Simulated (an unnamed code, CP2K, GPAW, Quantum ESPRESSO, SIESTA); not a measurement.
# One structure in several programs: Ge3Pd (P1, 4 atoms in the cell)

Self-consistent single point.

```
CELL_PARAMETERS angstrom
      4.14202     0.00000     0.00000
      0.00000     4.14202     0.00000
      0.00000     0.00000     4.14202
ATOMIC_POSITIONS crystal
  Ge 0.00127 0.49998 0.50067
  Ge 0.50090 0.99991 0.50202
  Ge 0.50431 0.49968 0.00060
  Pd 0.99351 0.00042 0.99671
```

Shared settings, as the unnamed code writes them: kpoints.mp_grid.grid = 5 5 5; scf.occupations.method = gaussian; scf.occupations.width = 0.02 Ry. Potentials and cutoffs stand in the table.

| code | model | pressure (GPa) | largest force (eV/Å) | cutoff |
|---|---|---|---|---|
| Quantum ESPRESSO | LDA (PZ), PSlibrary PAW (LDA) pseudopotentials | -7.11 | 0.046 | 40 Ry |
| SIESTA | LDA PW92, numerical atomic orbitals DZP, PseudoDojo LDA standard norm-conserving potentials (rewritten from UPF to PSML) | -3.81 | 0.067 | grid 300 Ry |
| CP2K | LDA (Pade form), GPW, TZVP-MOLOPT-SR-GTH basis, GTH-PADE potentials (GTH_POTENTIALS) | -7.12 | 0.060 | grid 500 Ry |
| unnamed code | LDA (PW92), PAW files made with PBE | -6.95 | 0.046 | 30.9 Ry |
| GPAW | LDA (Perdew-Wang 92), GPAW PAW datasets LDA (gpaw-data 1.0.1) | -6.97 | 0.049 | 600 eV |

Size of the force on each atom (eV/Å): Sizes of forces hide their directions.

```tsv
code	Ge1	Ge2	Ge3	Pd4
Quantum ESPRESSO	0.046	0.007	0.025	0.037
SIESTA	0.067	0.019	0.036	0.021
CP2K	0.047	0.004	0.025	0.060
unnamed code	0.044	0.003	0.023	0.046
GPAW	0.045	0.004	0.024	0.049
```

On the unnamed code's run: spin polarisation is off.

The spread over the programs that give each value: pressure within 3.31 GPa; largest force within 0.021 eV/Å.

SIESTA and CP2K use small atom-centred bases, whose incompleteness enters pressures, forces and empty levels differently from a plane-wave cutoff. The unnamed code's pressure is given at a fixed set of plane waves, as the other plane-wave codes print theirs; with its correction for the finite basis it is -6.92 GPa. The same LDA comes in different parametrisations, which differ slightly. In the pressure, SIESTA (by 3.16) lies more than 1 GPa from the median of the plane-wave programs.

The starting cell comes from a database of computed structures (which also holds hypothetical and non-ambient phases and stackings), without a prior relaxation at this level. Its atoms were displaced at random from the sites of space group no. 221.

Keys are those of the unnamed code.
